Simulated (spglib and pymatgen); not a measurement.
GeH$_{4}$: orthorhombic, a = 4.8442 Å, b = 7.9089 Å, c = 8.7328 Å, α = 90.00°, β = 90.00°, γ = 90.00°.

Task: Compute d for (312) and (232) and their interplanar angle.

Result: d(312) = 1.487 Å, d(232) = 1.651 Å, angle between normals 29.0°; both lie in the zone [-4 -2 7].

Task: Compute d for (3 2 -1) and (212) and their interplanar angle.

Result: d(3 2 -1) = 1.473 Å, d(212) = 2.046 Å, angle between normals 38.0°; both lie in the zone [5 -8 -1].

Task: Give the spacings of the planes (331) and (3 -2 0) and the angle between them.

Result: d(331) = 1.360 Å, d(3 -2 0) = 1.495 Å, angle between normals 54.2°; both lie in the zone [2 3 -15].

Coordinates from mp-1181222 of the Materials Project (computed, not measured). By spglib and pymatgen, symprec 0.01 Å.
